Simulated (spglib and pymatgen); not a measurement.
The cell below is in an arbitrary setting: basis, origin, orientation and order of atoms are not standard.

```yaml
crystal:
  lattice:
    - [0.00359, 5.96302, 8.31835]
    - [0.00000, -5.96302, 0.00000]
    - [5.84683, -5.96302, 0.00000]
  atoms:
    - { symbol: O, position: [0.66907, 0.80432, 0.26904] }
    - { symbol: O, position: [0.25996, 0.46620, 0.23137] }
    - { symbol: O, position: [0.97937, 0.53103, 0.13046] }
    - { symbol: O, position: [0.75996, 0.51358, 0.73137] }
    - { symbol: O, position: [0.75363, 0.95444, 0.81750] }
    - { symbol: O, position: [0.66274, 0.24518, 0.35517] }
    - { symbol: O, position: [0.16274, 0.29256, 0.85517] }
    - { symbol: O, position: [0.47937, 0.08939, 0.63046] }
    - { symbol: O, position: [0.16907, 0.91834, 0.76904] }
    - { symbol: O, position: [0.94333, 0.66937, 0.45608] }
    - { symbol: O, position: [0.25363, 0.84042, 0.31750] }
    - { symbol: O, position: [0.44333, 0.22773, 0.95608] }
    - { symbol: Sr, position: [0.96018, 0.18115, 0.03351] }
    - { symbol: Sr, position: [0.96252, 0.16397, 0.55303] }
    - { symbol: Sr, position: [0.46252, 0.57761, 0.05303] }
    - { symbol: Sr, position: [0.46018, 0.59479, 0.53351] }
    - { symbol: Ta, position: [0.71135, 0.37938, 0.54327] }
    - { symbol: Ta, position: [0.21135, 0.87938, 0.04327] }
    - { symbol: Yb, position: [0.71135, 0.37938, 0.04327] }
    - { symbol: Yb, position: [0.21135, 0.87938, 0.54327] }
```

Problem. What is the symmetry of this crystal? Give space group, standard cell and sites.

Solution. Monoclinic, point group 2/m, Pearson symbol mP20; the primitive cell holds 20 atoms. Sites, in one of the equivalent choices of origin:

Space group P2₁/c (No. 14); a = 5.8468 Å, b = 5.9630 Å, c = 10.1655 Å, α = 90.00°, β = 125.09°, γ = 90.00°

```
atom  site  symmetry       x       y       z
----  ----  --------  ------  ------  ------
Sr      4e         1  0.7391  0.4568  0.2488
Yb      2b        -1  0.5000  0.5000  0.5000
Ta      2c        -1  0.0000  0.0000  0.5000
O       4e         1  0.3165  0.6930  0.0423
O       4e         1  0.2367  0.2263  0.0486
O       4e         1  0.1448  0.5292  0.2320
```

Structure: Materials Project mp-1105266, relaxed with DFT. Worked out with spglib and pymatgen to 0.01 Å.
